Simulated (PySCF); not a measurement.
Gas-phase reaction: 2 HBNH + H₂ = 2 BH₃ + 2 N

Energies from PySCF, thermal terms from the rigid-rotor harmonic-oscillator model, ideal gas at 1 bar. † marks an energy on the PBE0/def2-TZVP geometry and frequencies; other levels use their own. MP2 freezes the core. 6-31G* has spherical d functions here. Open shells (unrestricted): N (multiplicity 4); the rest are closed-shell singlets. B3LYP is the form with VWN-RPA correlation. HBNH: computed as isolated molecules; such fragments, hydroxides, amides, oligomers or adducts are transient or little studied in the gas. MP2 isn't extrapolated to the basis-set limit; its ΔH°(298 K) is 1003.1 kJ in def2-SVP and 1050.2 kJ in def2-TZVPP. The harmonic model lacks anharmonicity and excited electronic states, which grow with temperature; levels with a mode under 35 cm⁻¹ are left out.

```
level               ΔE electronic, kJ  ΔH°(298 K), kJ  ΔS°(298 K), J/K  ΔG°(1200 K), kJ
------------------  -----------------  --------------  ---------------  ---------------
B3LYP/def2-TZVP†                 1075            1056              133              904
BLYP/def2-TZVP†                  1131            1113              133              960
HF/6-31G*                         420             398              139              237
M06-2X/def2-TZVP†                1061            1042              133              890
MP2/def2-SVP†                    1022            1003              133              851
MP2/def2-TZVPP†                  1069            1050              133              898
PBE/def2-SVP                     1174            1155              134             1000
PBE0/def2-QZVP†                  1069            1050              133              898
PBE0/def2-SVP†                   1072            1053              133              900
LDA/def2-TZVP†                   1327            1309              133             1156
ωB97M-V/def2-TZVP†               1076            1057              133              905
```
ΔH° is lowest at HF/6-31G* and highest at LDA/def2-TZVP†. No reference value is set beside these.
